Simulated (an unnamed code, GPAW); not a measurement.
# Dielectric function and optical constants of CsSiF3 (model structure), part 3 of 3

Aim: the dielectric function of CsSiF3 (model structure), and the optical constants that follow from it. The structure is a model built here, which may or may not match a known phase. It was built so: All Cl replaced by F and Ge replaced by Si in the R3m structure of CsGeCl3. The cell is first relaxed with the unnamed code.

GPAW 26.7.0; DFT, PBE, plane-wave PAW (GPAW data sets), scalar-relativistic, RPA, optical limit.

So far. Step 3 (Ground state): There is a gap, 3.57 eV on this mesh (points off the mesh can give less), so no carriers' term is needed.

**5. Dielectric function, RPA (continued)**

The reflectivity at normal incidence has structure finer than the step of the table below, so its rows give means over 0.25 eV, whole bins alone (the curve runs from 0 to 15.0 eV). Peaks (eV: height): E ∥ x 4.561: 11.3, 5.270: 9.59, 5.466: 9.20, 8.578: 10.2, 9.820: 5.04, 10.377: 4.97, 12.181: 6.35; E ∥ z 4.156: 10.5, 4.470: 11.8, 5.867: 9.00, 6.387: 7.06, 7.729: 15.6, 8.641: 12.7, 12.916: 7.23.

Sum at mesh points, not converged in k. The reflectivity at normal incidence by photon energy; means over each step:

```csv
photon energy (eV),E ∥ x (%),E ∥ z (%)
0.25,3.40,3.85
0.50,3.42,3.86
0.75,3.44,3.89
1.00,3.48,3.93
1.25,3.53,3.99
1.50,3.60,4.06
1.75,3.68,4.14
2.00,3.79,4.25
2.25,3.92,4.39
2.50,4.08,4.56
2.75,4.30,4.77
3.00,4.58,5.05
3.25,4.99,5.44
3.50,5.64,6.02
3.75,6.58,7.11
4.00,7.40,9.14
4.25,8.44,10.0
4.50,10.4,9.74
4.75,9.59,3.49
5.00,7.48,3.81
5.25,7.43,4.17
5.50,6.75,6.68
5.75,1.37,8.09
6.00,1.00,7.30
6.25,1.71,5.62
6.50,2.07,5.18
6.75,2.68,4.97
7.00,2.68,6.10
7.25,2.73,7.55
7.50,3.25,9.85
7.75,4.05,13.4
8.00,5.14,8.87
8.25,6.98,6.06
8.50,9.24,9.78
8.75,4.63,5.52
9.00,2.12,2.17
9.25,2.67,2.65
9.50,3.73,3.27
9.75,4.80,4.25
10.00,3.77,3.30
10.25,4.72,3.75
10.50,4.50,5.24
10.75,3.65,5.01
11.00,2.97,4.81
11.25,3.30,5.02
11.50,3.70,4.40
11.75,4.09,3.62
12.00,5.16,4.00
12.25,6.19,4.75
12.50,4.58,5.88
12.75,4.02,6.60
13.00,3.54,5.37
13.25,3.61,3.85
13.50,3.87,3.51
13.75,3.51,4.42
14.00,2.92,4.42
14.25,2.98,3.01
14.50,4.39,3.18
14.75,4.20,3.13
```

The loss function −Im 1/ε at q → 0 has structure finer than the step of the table below, so its rows give means over 0.5 eV, whole bins alone (the curve runs from 0 to 15.0 eV). Peaks (eV: height): E ∥ x 5.03: 0.349, 5.56: 0.678, 8.70: 0.487, 10.74: 0.315, 12.42: 0.399, 13.77: 0.360, 14.77: 0.367; E ∥ z 4.56: 0.371, 8.09: 0.460, 8.70: 0.858, 9.89: 0.329, 11.48: 0.387, 13.00: 0.567, 14.04: 0.487.

Sum at mesh points, not converged in k; values under the direct gap are tails of Lorentzian lines. Table of loss function −Im 1/ε at q → 0 by energy loss; means over each step:

```csv
energy loss (eV),E ∥ x,E ∥ z
0.5,2.2e-4,2.2e-4
1.0,4.7e-4,4.5e-4
1.5,7.6e-4,7.2e-4
2.0,0.00114,0.00106
2.5,0.00171,0.00157
3.0,0.00279,0.00247
3.5,0.00930,0.00504
4.0,0.0496,0.0500
4.5,0.139,0.224
5.0,0.274,0.116
5.5,0.463,0.0680
6.0,0.154,0.185
6.5,0.0912,0.180
7.0,0.104,0.130
7.5,0.0740,0.168
8.0,0.0911,0.378
8.5,0.279,0.454
9.0,0.249,0.351
9.5,0.157,0.242
10.0,0.220,0.269
10.5,0.274,0.262
11.0,0.247,0.321
11.5,0.215,0.362
12.0,0.237,0.303
12.5,0.353,0.342
13.0,0.326,0.478
13.5,0.326,0.402
14.0,0.307,0.461
14.5,0.284,0.387
```

The Im ε, E ∥ x has structure finer than the step of the table below, so its rows give means over 0.5 eV, whole bins alone (the curve runs from 0 to 15.0 eV). Peaks (eV: height): without local fields 4.47: 5.49, 12.67: 2.73, 13.51: 2.50, 14.40: 3.93; with local fields 4.70: 2.10, 5.27: 1.84, 8.58: 1.94, 9.82: 1.05, 10.38: 1.06, 12.18: 1.32, 14.59: 1.10.

Sum at mesh points, not converged in k; values under the direct gap are tails of Lorentzian lines. Im ε, E ∥ x against photon energy; means over each step:

```csv
photon energy (eV),without local fields,with local fields
0.5,0.00187,0.00100
1.0,0.00401,0.00212
1.5,0.00683,0.00353
2.0,0.0111,0.00552
2.5,0.0189,0.00884
3.0,0.0380,0.0160
3.5,0.196,0.0669
4.0,1.82,0.468
4.5,3.89,1.47
5.0,1.63,1.51
5.5,0.417,1.13
6.0,0.277,0.281
6.5,0.518,0.280
7.0,0.574,0.371
7.5,0.433,0.309
8.0,0.647,0.568
8.5,0.867,1.45
9.0,0.542,0.598
9.5,0.673,0.652
10.0,0.849,0.874
10.5,1.02,0.993
11.0,0.769,0.728
11.5,0.955,0.780
12.0,1.97,1.06
12.5,2.35,1.08
13.0,1.61,0.887
13.5,2.17,0.928
14.0,2.14,0.772
14.5,3.22,0.938
```

From ε follow the optical constants at some laser and lamp lines:

```csv
wavelength (nm),n x,k x,R (%) x,1/α x,n z,k z,R (%) z,1/α z
1064,1.46,0.001,3.5,98 µm,1.50,0.001,4.0,95 µm
800,1.47,0.001,3.6,51 µm,1.51,0.001,4.1,50 µm
532,1.50,0.002,4.0,17 µm,1.53,0.002,4.4,17 µm
405,1.55,0.005,4.7,5.9 µm,1.59,0.005,5.1,6.3 µm
308,1.73,0.130,7.3,188 nm,1.86,0.160,9.3,153 nm
248,1.42,0.599,8.7,33 nm,1.42,0.211,3.7,93 nm
193,1.31,0.116,2.0,132 nm,1.47,0.435,6.6,35 nm
```

Below the direct gap, k and the depth come from the tails of the Lorentzian lines, not from transitions.

Rows near the edge hang on the gap, which this functional as a rule makes too small, and phonon-assisted absorption is left out.

**6. Results**

- electronic dielectric constant ε∞, mean over x, y and z (by symmetry where fewer were run) (RPA): 2.14
- centre of weight of the strongest loss peak in the window, first axis: 5.55 eV

In words: At this level (PBE, RPA) CsSiF3 has a mean ε∞ = 2.14 and n = 1.46 at 1550 nm (E ∥ x). The cell grew by 43.1 % in volume. On the mesh the gap is 3.40 eV and the least direct gap 3.62 eV, so on this mesh the band edges lie at different points. Local fields change the static value along x from 2.54 to 2.11 (-17 %). The static values by axis are 2.11 (x), 2.21 (z). Excitons and phonon-assisted transitions are missing; PBE gaps are as a rule too small, which pulls the onset down and ε∞ up. Spin-orbit coupling is left out although heavy atoms are present. The cell grew by 43 % in the relaxation, which can come from the guessed start or, where layers or molecules are weakly bound, from the missing dispersion term; a larger cell lowers ε. In this version of GPAW the matrix elements of the optical limit are incomplete, which can lower ε − 1 by up to a tenth where first-row anions or d states rule, and shift it by more in d metals. The sum runs over mesh points 0.21 Å⁻¹ apart with no interpolation, so peaks are partly noise of the mesh and static values carry its error. Besides steps told in other documents, this task had 1 run with a known fault of program or setting; those not told in a step above aren't shown.

Wall times in the study that this comes from, which may hold more runs than are used here (PBE, CsSiF3, 5 atoms), all on 1 thread of Arm Neoverse V1, shared host:

| program | run | k-mesh | cutoff | local-field cutoff | wall time |
| --- | --- | --- | --- | --- | --- |
| unnamed code | cell relaxation | 5×5×5 | 420 eV | – | 1.7 min |

Each time is that of one step. Some steps read the files of earlier runs, which need not all be listed here.

[Machine, clock and banner lines and Python warnings are left out of the logs.]

[Logs are printed without paths, hosts, clocks, repeated set-up lines and the standing remarks that a program may print on its own settings, such as how far it seeks lower states.]

[Hosts, paths, dates, database ids (printed as entryN), source tags and the programs' standing remarks are cut or masked in the printed files.]
